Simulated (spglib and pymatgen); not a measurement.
```cif
data_Co4Sn4Y4
_chemical_formula_sum 'Y4 Co4 Sn4'
_space_group_name_H-M_alt 'Pnma'
_space_group_IT_number 62
_space_group_name_Hall '-P 2ac 2n'
_cell_length_a 7.16909
_cell_length_b 4.53274
_cell_length_c 7.52812
_cell_angle_alpha 90.000
_cell_angle_beta 90.000
_cell_angle_gamma 90.000
loop_
_space_group_symop_operation_xyz
  'x, y, z'
  '-x, -y, -z'
  '-x+1/2, -y, z+1/2'
  'x+1/2, y, -z+1/2'
  'x+1/2, -y+1/2, -z+1/2'
  '-x+1/2, y+1/2, z+1/2'
  '-x, y+1/2, -z'
  'x, -y+1/2, z'
loop_
_atom_site_label
_atom_site_type_symbol
_atom_site_symmetry_multiplicity
_atom_site_Wyckoff_symbol
_atom_site_fract_x
_atom_site_fract_y
_atom_site_fract_z
_atom_site_occupancy
Y1 Y 4 c 0.48239 0.25000 0.29924 1
Co1 Co 4 c 0.18007 0.25000 0.57559 1
Sn1 Sn 4 c 0.19536 0.75000 0.40505 1
```

Task: How many optical modes are there at Γ, of which symmetry, and which show in IR and Raman spectra?

Result: Point group mmm, 12 atoms in the primitive cell, 36 modes. Γ = 6Ag + 3B1g + 6B2g + 3B3g + 3Au + 6B1u + 3B2u + 6B3u. Acoustic: B1u + B2u + B3u. IR active: 5B1u + 2B2u + 5B3u. Raman active: 6Ag + 3B1g + 6B2g + 3B3g. Silent: 3Au. (Labels as in phonopy's character tables, standard setting.)

Task: Which tensor components does the point group allow?

Result: 
- Point group: mmm
- Centre of inversion: yes
- Chiral (Sohncke) group: no
- Spontaneous polarisation: forbidden
- Dielectric tensor: 3 independent; non-zero ε11, ε22, ε33
- Piezoelectric tensor: all zero
- Elastic tensor: 9 independent; non-zero C11, C12, C13, C22, C23, C33, C44, C55, C66

(Cartesian frame: a along x, b in the xy plane; Voigt indices.)

The structure is the DFT-relaxed one (GGA, GGA+U or r2SCAN) of Materials Project entry mp-1095491. Worked out with spglib and pymatgen to 0.01 Å.
